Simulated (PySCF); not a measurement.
Gas-phase reaction: 2 CH3CF3 + 4 HF = C4H10 (isobutane) + 5 F2

Method: PySCF energies plus ideal-gas RRHO corrections (1 bar). † marks an energy on the PBE0/def2-TZVP geometry and frequencies; other levels use their own. 6-31G* has spherical d functions here. All species are closed-shell singlets. B3LYP is the form with VWN-RPA correlation.

PBE/def2-TZVP† gives ΔH°(298 K) = 2303 kJ.

Q: What do PBE/def2-SVP, HF/6-31G*, B3LYP/def2-TZVP† give?

A: PBE/def2-SVP: 2271 kJ; HF/6-31G*: 2553 kJ; B3LYP/def2-TZVP†: 2396 kJ. For scale, ΔH°(298 K) is 2303 kJ at this level, 2441 kJ at ωB97M-V/def2-TZVP†, and runs from 1774 to 2695 kJ over the 18 levels computed.
